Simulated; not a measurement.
# Hyperfine shifts in NaMnP2O7 from spin-polarised DFT

How far does Mn shift the 31P, 23Na and 17O resonances of NaMnP2O7 at 320 K?

Main program and level: unnamed code; DFT, PBEsol+U, plane-wave PAW, default files (PAW set soft_2), collinear spin, scalar-relativistic.

### Step 1. Starting point

The cell holds 22 atoms: 2 Mn, 4 P, 2 Na and 14 O. Cell: a = 6.518 Å, b = 6.657 Å, c = 6.714 Å, α = 83.9°, β = 67.7°, γ = 87.9°.

The cell is an entry of the Crystallography Open Database; it need not be the form that is stable at ambient conditions. The atoms were relaxed beforehand at this level of theory at fixed cell, with all moments parallel.

### Step 2. The ferromagnetic state

The hyperfine field is read from the state with all Mn moments parallel, which stands for the saturated paramagnet. A Hubbard U holds the open shell closer to the ion than the plain functional does, which changes how much spin reaches the ligands.

Input file input.yaml:

```yaml
crystal:
  lattice:
    - [6.518, 0.0, 0.0]
    - [0.2485814505, 6.6523571959, 0.0]
    - [2.54875279, 0.6198805657, 6.1804047844]
  atoms:
    - { symbol: Mn, position: [0.7805077118, 0.651282779, 0.1049794407], spin: 4.0 }
    - { symbol: Mn, position: [0.2194922882, 0.348717221, 0.8950205593], spin: 4.0 }
    - { symbol: P, position: [0.7719595794, 0.1312552695, 0.2070758594] }
    - { symbol: P, position: [0.2280404206, 0.8687447305, 0.7929241406] }
    - { symbol: P, position: [0.6503397001, 0.6097478871, 0.6545984155] }
    - { symbol: P, position: [0.3496602999, 0.3902521129, 0.3454015845] }
    - { symbol: Na, position: [0.781051577, 0.0897476494, 0.7187048763] }
    - { symbol: Na, position: [0.218948423, 0.9102523506, 0.2812951237] }
    - { symbol: O, position: [0.4654590736, 0.7759952512, 0.6545772211] }
    - { symbol: O, position: [0.5345409264, 0.2240047488, 0.3454227789] }
    - { symbol: O, position: [0.8949612108, 0.3179341452, 0.0408080367] }
    - { symbol: O, position: [0.1050387892, 0.6820658548, 0.9591919633] }
    - { symbol: O, position: [0.8009820352, 0.6064534044, 0.4164337113] }
    - { symbol: O, position: [0.1990179648, 0.3935465956, 0.5835662887] }
    - { symbol: O, position: [0.8743052691, 0.0570439354, 0.3644149001] }
    - { symbol: O, position: [0.1256947309, 0.9429560646, 0.6355850999] }
    - { symbol: O, position: [0.5271288558, 0.4035291779, 0.7519295588] }
    - { symbol: O, position: [0.4728711442, 0.5964708221, 0.2480704412] }
    - { symbol: O, position: [0.726618281, 0.9693337855, 0.0823331644] }
    - { symbol: O, position: [0.273381719, 0.0306662145, 0.9176668356] }
    - { symbol: O, position: [0.7628254232, 0.6719211717, 0.8001201889] }
    - { symbol: O, position: [0.2371745768, 0.3280788283, 0.1998798111] }
magnetization:
  spin_polarized: true
kpoints:
  mp_grid: { grid: [4, 3, 4] }
scf:
  lower_state_search: "off"
  occupations: { method: fermi_dirac, width: 0.02 }
hamiltonian:
  xc: pbesol
  hubbard: [{ species: Mn, l: d, u_eff: 3.9 }]
output:
  efg:
    contact_densities: true
    quadrupole_moments_barn: { Mn: 0.33, Na: 0.104, O: -0.02558 }
  forces: false
  write_density: true
  write_potential: true
  elf: true
  volumetric_format: npy
```

Run with:

```bash
dft run input.yaml --threads 4 --pin off --max-ram 16384MiB --backend cpu --events-out ev --progress --plain --runs-dir out
```

Numbers of over 12 decimals in the logs are rounded to 6 here.

Log:

```text
[a pick of lines, long numbers rounded; other set-up, energy and force rows are left out]
Functional definition: PBEsol
Crystal: 22 atoms, lattice volume = 267.983 Å³
Basis set: ecut = 420 eV, 5231 PW (Γ)
Symmetry: 2 space group operations
Magnetic group: BNS 2.4 (UNI 4), of the structure as read, at distance tolerance 6.4e-5 Å
k-points: 26 of 48
Functional: x = pbesol(κ = 0.804, μ = 0.123457), c = pbesol(β = 0.046)
SCF iter   1: F=—  HF=-21533.863824 eV  |F-HF|=—  |Δ(HF+E_count)|=         —  Δρ=2.42e-1 (↑1.08e-1 ↓2.42e-1)  dr2=4.32e2  dr2_m=1.34e1  M=3.426 μB ∫|m|=3.803 μB  β_m=0.30  ethr=3.10e-3  ⟨swp⟩=7.1  Hψ=23552  notcnv=0  defer=167
preconditioner: auto → Kerker (q_TF=auto, 2.482 Å⁻¹)  [metal: Δε(μ)=0.003 eV  Ē_g=16.560 eV  σ=0.020 eV  W_gap=0.04  n_scr=70 (ndim 8)  ℏωp=26.1 eV  f_vac=0.020  D(μ)=14.60/eV (n_scr^D=146)]
SCF iter   2: F=—  HF=-21518.080870 eV  |F-HF|=—  |Δ(HF+E_count)|=    1.58e1  Δρ=7.47e-2 (↑7.47e-2 ↓7.26e-2)  dr2=4.08e1  dr2_m=8.14e-1  M=8.000 μB ∫|m|=8.363 μB  β_m=0.30  ethr=3.10e-3  ⟨swp⟩=5.1  Hψ=14537  notcnv=0  defer=796
preconditioner: auto → Resta (q_TF=auto, 2.482 Å⁻¹)  ε∞=3.5  [insulator: Δε(μ)=0.227 eV  Ē_g=15.640 eV  σ=0.020 eV  W_gap=0.99  n_scr=70 (ndim 8)  ℏωp=24.8 eV  f_vac=0.018  D(μ)=0.02/eV (n_scr^D=0)  ε∞_Penn≈3.5]
SCF iter   3: F=—  HF=-21510.697591 eV  |F-HF|=—  |Δ(HF+E_count)|=    7.38e0  Δρ=4.55e-2 (↑3.76e-2 ↓4.55e-2)  dr2=1.26e1  dr2_m=5.46e-1  M=8.000 μB ∫|m|=8.522 μB  β_m=0.30  ethr=3.10e-3  ⟨swp⟩=3.7  Hψ=10942  notcnv=0  defer=877
SCF iter   4: F=—  HF=-21508.845547 eV  |F-HF|=—  |Δ(HF+E_count)|=    1.85e0  Δρ=2.56e-2 (↑2.06e-2 ↓2.56e-2)  dr2=2.95e0  dr2_m=5.25e-1  M=8.000 μB ∫|m|=8.753 μB  β_m=0.40  ethr=3.10e-3  ⟨swp⟩=2.8  Hψ=10612  notcnv=0  defer=922
SCF iter   5: F=—  HF=-21508.762180 eV  |F-HF|=—  |Δ(HF+E_count)|=   8.34e-2  Δρ=1.39e-2 (↑1.04e-2 ↓1.39e-2)  dr2=8.87e-1  dr2_m=1.39e-1  M=8.000 μB ∫|m|=8.801 μB  β_m=0.56  ethr=1.94e-3  ⟨swp⟩=3.3  Hψ=7106  notcnv=0  defer=922
SCF iter   6: F=—  HF=-21508.787619 eV  |F-HF|=—  |Δ(HF+E_count)|=   2.54e-2  Δρ=2.51e-3 (↑2.51e-3 ↓2.31e-3)  dr2=7.45e-2  dr2_m=1.02e-3  M=8.000 μB ∫|m|=8.843 μB  β_m=0.61  ethr=5.84e-4  ⟨swp⟩=3.7  Hψ=8729  notcnv=0  defer=922
SCF iter   7: F=—  HF=-21508.775196 eV  |F-HF|=—  |Δ(HF+E_count)|=   1.24e-2  Δρ=1.42e-3 (↑1.42e-3 ↓1.19e-3)  dr2=1.97e-2  dr2_m=5.64e-4  M=8.000 μB ∫|m|=8.844 μB  β_m=0.65  ethr=4.90e-5  ⟨swp⟩=3.6  Hψ=9205  notcnv=0  defer=915
SCF iter   8: F=—  HF=-21508.776430 eV  |F-HF|=—  |Δ(HF+E_count)|=   1.23e-3  Δρ=6.57e-4 (↑6.37e-4 ↓6.57e-4)  dr2=4.83e-3  dr2_m=6.80e-5  M=8.000 μB ∫|m|=8.843 μB  β_m=0.76  ethr=1.30e-5  ⟨swp⟩=3.0  Hψ=7290  notcnv=0  defer=915
SCF iter   9: F=—  HF=-21508.777443 eV  |F-HF|=—  |Δ(HF+E_count)|=   1.01e-3  Δρ=4.68e-4 (↑4.68e-4 ↓3.92e-4)  dr2=1.87e-3  dr2_m=1.06e-5  M=8.000 μB ∫|m|=8.845 μB  β_m=0.70  ethr=3.18e-6  ⟨swp⟩=2.7  Hψ=8072  notcnv=0  defer=917
SCF iter  10: F=—  HF=-21508.777358 eV  |F-HF|=—  |Δ(HF+E_count)|=   8.47e-5  Δρ=1.24e-4 (↑1.24e-4 ↓8.08e-5)  dr2=8.16e-5  dr2_m=3.15e-6  M=8.000 μB ∫|m|=8.840 μB  β_m=0.70  ethr=1.23e-6  ⟨swp⟩=2.4  Hψ=8031  notcnv=0  defer=917
SCF iter  11: F=—  HF=-21508.777234 eV  |F-HF|=—  |Δ(HF+E_count)|=   1.24e-4  Δρ=6.89e-5 (↑6.89e-5 ↓3.54e-5)  dr2=1.93e-5  dr2_m=1.69e-6  M=8.000 μB ∫|m|=8.840 μB  β_m=0.75  ethr=5.37e-8  ⟨swp⟩=3.0  Hψ=8107  notcnv=0  defer=917
SCF iter  12: F=—  HF=-21508.777240 eV  |F-HF|=—  |Δ(HF+E_count)|=   5.99e-6  Δρ=2.79e-5 (↑2.79e-5 ↓1.97e-5)  dr2=4.74e-6  dr2_m=1.88e-7  M=8.000 μB ∫|m|=8.840 μB  β_m=0.72  ethr=1.27e-8  ⟨swp⟩=2.1  Hψ=8270  notcnv=0  defer=917
SCF iter  13: F=—  HF=-21508.777242 eV  |F-HF|=—  |Δ(HF+E_count)|=   2.31e-6  Δρ=2.23e-5 (↑2.23e-5 ↓1.02e-5)  dr2=2.21e-6  dr2_m=1.40e-7  M=8.000 μB ∫|m|=8.840 μB  β_m=0.68  ethr=3.12e-9  ⟨swp⟩=2.3  Hψ=8531  notcnv=0  defer=917
SCF iter  14: F=-21508.777242 eV  HF=-21508.777242 eV  |F-HF|=3.36e-8  |Δ(HF+E_count)|=   2.83e-7  Δρ=3.63e-6 (↑3.63e-6 ↓3.15e-6)  dr2=8.63e-8  dr2_m=7.24e-9  M=8.000 μB ∫|m|=8.840 μB  ethr=6.58e-11  ⟨swp⟩=15.6  Hψ=32480  notcnv=0
SCF 1 converged in 14 iterations: F = -21508.777242 eV  dr2 = 8.63e-8
SCF converged after 14 iterations
Magnetization: 8.0000 μB (80.0000 up, 72.0000 down)
Absolute magnetization: 8.8552 μB (∫|ρ↑−ρ↓|, with the PAW one-centre terms)
Per-site moments (μB) at R_I (Å): [(3.444747, 0.782040), (3.444747, 0.782040), (0.00333486, 0.612437), (0.00333486, 0.612437), (0.00464169, 0.627769), (0.00464169, 0.627769), (0.000251964, 0.929518), (0.000251964, 0.929518), (-0.00704622, 0.662246), (-0.00704622, 0.662246), (-0.025680, 0.656495), (-0.025680, 0.656495), (-0.034141, 0.630370), (-0.034141, 0.630370), (-0.00423643, 0.612437), (-0.00423643, 0.612437), (-0.033537, 0.645596), (-0.033537, 0.645596), (0.018164, 0.632965), (0.018164, 0.632965), (-0.026475, 0.627769), (-0.026475, 0.627769)]
Free energy (F): -21508.777242 eV
Fermi energy:    4.589371 eV
--- PAW observables at the nuclei: V_zz in 10²¹ V/m², potentials from the cell's mean, atoms counted from 1 ---
  atom   1  Mn V_zz =    -2.395076   η = 0.8736   by run symmetry: allowed   C_q = -19.1112 MHz
            electrostatic potential = -3022.773471 V   contact ρ = 87584.037559 e/Å³   contact ρ_s (e/Å³): all electrons -3.754927, valence +5.094352
[...]
atom   4  P  V_zz =    +5.914862   η = 0.9041   by run symmetry: allowed
            electrostatic potential = -1488.685854 V   contact ρ = 15950.230031 e/Å³   contact ρ_s (e/Å³): all electrons +0.251854, valence +0.246906
  atom   5  P  V_zz =    +5.197110   η = 0.7467   by run symmetry: allowed
            electrostatic potential = -1488.297749 V   contact ρ = 15949.638877 e/Å³   contact ρ_s (e/Å³): all electrons +0.417634, valence +0.408220
  atom   6  P  V_zz =    +5.197110   η = 0.7467   by run symmetry: allowed
            electrostatic potential = -1488.297749 V   contact ρ = 15949.638877 e/Å³   contact ρ_s (e/Å³): all electrons +0.417634, valence +0.408220
  atom   7  Na V_zz =    +1.509536   η = 0.5260   by run symmetry: allowed   C_q = +3.7960 MHz
            electrostatic potential = -978.633097 V   contact ρ = 5875.676830 e/Å³   contact ρ_s (e/Å³): all electrons +0.013007, valence +0.012568
  atom   8  Na V_zz =    +1.509536   η = 0.5260   by run symmetry: allowed   C_q = +3.7960 MHz
            electrostatic potential = -978.633097 V   contact ρ = 5875.676830 e/Å³   contact ρ_s (e/Å³): all electrons +0.013007, valence +0.012568
  atom   9  O  V_zz =   +13.872241   η = 0.2710   by run symmetry: allowed   C_q = -8.5803 MHz
            electrostatic potential = -618.641603 V   contact ρ = 2140.943929 e/Å³   contact ρ_s (e/Å³): all electrons +0.056220, valence +0.039818
  atom  10  O  V_zz =   +13.872241   η = 0.2710   by run symmetry: allowed   C_q = -8.5803 MHz
            electrostatic potential = -618.641603 V   contact ρ = 2140.943929 e/Å³   contact ρ_s (e/Å³): all electrons +0.056220, valence +0.039818
  atom  11  O  V_zz =    -8.785986   η = 0.9770   by run symmetry: allowed   C_q = +5.4343 MHz
            electrostatic potential = -619.056644 V   contact ρ = 2142.960816 e/Å³   contact ρ_s (e/Å³): all electrons +0.380821, valence +0.315441
  atom  12  O  V_zz =    -8.785986   η = 0.9770   by run symmetry: allowed   C_q = +5.4343 MHz
            electrostatic potential = -619.056644 V   contact ρ = 2142.960816 e/Å³   contact ρ_s (e/Å³): all electrons +0.380821, valence +0.315441
  atom  13  O  V_zz =   +10.761924   η = 0.1959   by run symmetry: allowed   C_q = -6.6565 MHz
            electrostatic potential = -619.864332 V   contact ρ = 2143.190174 e/Å³   contact ρ_s (e/Å³): all electrons +0.214885, valence +0.135285
  atom  14  O  V_zz =   +10.761924   η = 0.1959   by run symmetry: allowed   C_q = -6.6565 MHz
            electrostatic potential = -619.864332 V   contact ρ = 2143.190174 e/Å³   contact ρ_s (e/Å³): all electrons +0.214885, valence +0.135285
  atom  15  O  V_zz =    +7.732227   η = 0.2759   by run symmetry: allowed   C_q = -4.7825 MHz
            electrostatic potential = -620.826061 V   contact ρ = 2143.490735 e/Å³   contact ρ_s (e/Å³): all electrons +0.003218, valence -0.005849
  atom  16  O  V_zz =    +7.732227   η = 0.2759   by run symmetry: allowed   C_q = -4.7825 MHz
            electrostatic potential = -620.826061 V   contact ρ = 2143.490735 e/Å³   contact ρ_s (e/Å³): all electrons +0.003218, valence -0.005849
  atom  17  O  V_zz =   +10.625438   η = 0.7769   by run symmetry: allowed   C_q = -6.5721 MHz
            electrostatic potential = -619.296331 V   contact ρ = 2142.720345 e/Å³   contact ρ_s (e/Å³): all electrons -0.064330, valence -0.131934
  atom  18  O  V_zz =   +10.625438   η = 0.7769   by run symmetry: allowed   C_q = -6.5721 MHz
            electrostatic potential = -619.296331 V   contact ρ = 2142.720345 e/Å³   contact ρ_s (e/Å³): all electrons -0.064330, valence -0.131934
  atom  19  O  V_zz =    +8.721141   η = 0.2645   by run symmetry: allowed   C_q = -5.3942 MHz
            electrostatic potential = -619.907056 V   contact ρ = 2142.957282 e/Å³   contact ρ_s (e/Å³): all electrons +0.471609, valence +0.495342
  atom  20  O  V_zz =    +8.721141   η = 0.2645   by run symmetry: allowed   C_q = -5.3942 MHz
            electrostatic potential = -619.907056 V   contact ρ = 2142.957282 e/Å³   contact ρ_s (e/Å³): all electrons +0.471609, valence +0.495342
  atom  21  O  V_zz =   +10.789933   η = 0.1138   by run symmetry: allowed   C_q = -6.6738 MHz
            electrostatic potential = -619.904463 V   contact ρ = 2142.852389 e/Å³   contact ρ_s (e/Å³): all electrons +0.277320, valence +0.211403
  atom  22  O  V_zz =   +10.789933   η = 0.1138   by run symmetry: allowed   C_q = -6.6738 MHz
            electrostatic potential = -619.904463 V   contact ρ = 2142.852389 e/Å³   contact ρ_s (e/Å³): all electrons +0.277320, valence +0.211403
--- Band table (eV; the first three rows and the last of 52) ---
  k-point 0 ↑: bands = ["-76.9578", "-76.9575", "-45.9601", "-45.9575", "-45.7133", "-45.7129", "-45.6237", "-45.6201", "-44.0141", "-44.0131", "-16.8535", "-16.6541", "-16.1468", "-16.1423", "-16.1350", "-16.1195", "-16.1062", "-16.0799", "-15.4342", "-15.3560", "-14.3589", "-14.1432", "-13.7132", "-13.6013", "-13.5033", "-13.4789", "-13.2614", "-13.2504", "-12.9723", "-12.9582", "-5.6886", "-5.6575", "-3.9381", "-3 [...]
  k-point 1 ↑: bands = ["-76.9578", "-76.9575", "-45.9601", "-45.9575", "-45.7133", "-45.7129", "-45.6237", "-45.6201", "-44.0141", "-44.0131", "-16.8282", "-16.6851", "-16.1522", "-16.1426", "-16.1342", "-16.1225", "-16.0981", "-16.0792", "-15.4146", "-15.3594", "-14.3572", "-14.1339", "-13.6857", "-13.5985", "-13.5069", "-13.4899", "-13.2730", "-13.2582", "-13.0089", "-12.9618", "-5.7034", "-5.6496", "-3.7881", "-2 [...]
  k-point 2 ↑: bands = ["-76.9578", "-76.9575", "-45.9601", "-45.9575", "-45.7133", "-45.7129", "-45.6237", "-45.6201", "-44.0141", "-44.0132", "-16.7806", "-16.7381", "-16.1553", "-16.1441", "-16.1336", "-16.1231", "-16.0941", "-16.0774", "-15.3845", "-15.3738", "-14.3559", "-14.1241", "-13.6420", "-13.5982", "-13.5292", "-13.4963", "-13.2805", "-13.2680", "-13.0409", "-12.9718", "-5.7147", "-5.6449", "-3.6138", "-2 [...]
  k-point 25 ↓: bands = ["-72.5347", "-72.5342", "-44.0138", "-44.0128", "-42.0073", "-42.0040", "-41.2983", "-41.2977", "-40.9703", "-40.9655", "-16.7567", "-16.7173", "-16.1581", "-16.1406", "-16.1351", "-16.1283", "-16.0934", "-16.0764", "-15.4903", "-15.4050", "-14.2432", "-14.1717", "-13.7605", "-13.5473", "-13.5057", "-13.4980", "-13.3003", "-13.2795", "-12.9940", "-12.9422", "-5.7678", "-5.6588", "-3.2031", "- [...]
Occupation matrices written to <dir>
```

Wall time 32 s (4 threads of Intel Xeon Platinum 8488C (Sapphire Rapids), shared host); peak memory 1.8 GiB.

The cell holds 8.00 μB on 2 Mn, so S = 2.00. The contact field is B = (2μ₀/3) μB ρ_s, 7.769 T for 1 e/Å³, and A_iso = γB/(2πS) sums over all ions. The valence part leaves out the polarisation of the shells that the files keep in the core (H has none; for Li and Na most or all inner electrons count as valence):

```
site  atom  atoms in cell                                            links to Mn  field (T)  valence part (T)  A_iso (MHz)
P(1)     3              2                  3 Mn through links of 122 to 130° (3)       1.96              1.92         16.9
P(2)     5              2  3 Mn through links of 130° (1), 139° (1) and 149° (1)       3.24              3.17         28.0
  Na     7              2      2 Mn through links of 98° (1) and 110 to 115° (2)      0.101            0.0976        0.569
O(1)     9              2                                     no Mn within 3.2 Å      0.437             0.309        -1.26
O(2)    11              2                       bonded to 2 Mn at 1.97 to 2.35 Å       2.96              2.45        -8.54
O(3)    13              2                               bonded to 1 Mn at 2.13 Å       1.67              1.05        -4.82
O(4)    15              2                                     no Mn within 3.2 Å     0.0250           -0.0454      -0.0722
O(5)    17              2                               bonded to 1 Mn at 1.90 Å     -0.500             -1.03         1.44
O(6)    19              2                               bonded to 1 Mn at 2.13 Å       3.66              3.85        -10.6
O(7)    21              2                               bonded to 1 Mn at 2.08 Å       2.15              1.64        -6.22
```

Spin density in the bc plane at fractional x = 0.219, with atoms of Mn and P and Na and O within 0.2 Å of it.

Ten even steps from '_' (-0.1 e/Å³) to '@' (6.3 e/Å³), each cell a mean:
```
__________::==--..____________________
__________--@@%%::____________________
__________::****::____________________
____________....______________________
______________________________________
______________________________________
______________________________________
______________________________________
______________________________________
______________________________________
______________________________________
______________________________________
______________________________________
______________________________________
______________________________________
______________________________________
______________________________________
______________________________________
______________________________________
```
Columns run along b (6.7 Å), rows up along c (6.7 Å). Atoms in or near the plane, at fractional coordinates: Mn at (0.35, 0.90), P at (0.87, 0.79), Na at (0.91, 0.28), O at (0.39, 0.58), O at (0.33, 0.20).

[end of part 1 of 2]

[Logs are printed without paths, hosts, clocks, repeated set-up lines and the standing remarks that a program may print on its own settings, such as how far it seeks lower states.]

[Hosts, paths, dates, database ids (printed as entryN), source tags and the programs' standing remarks are cut or masked in the printed files.]
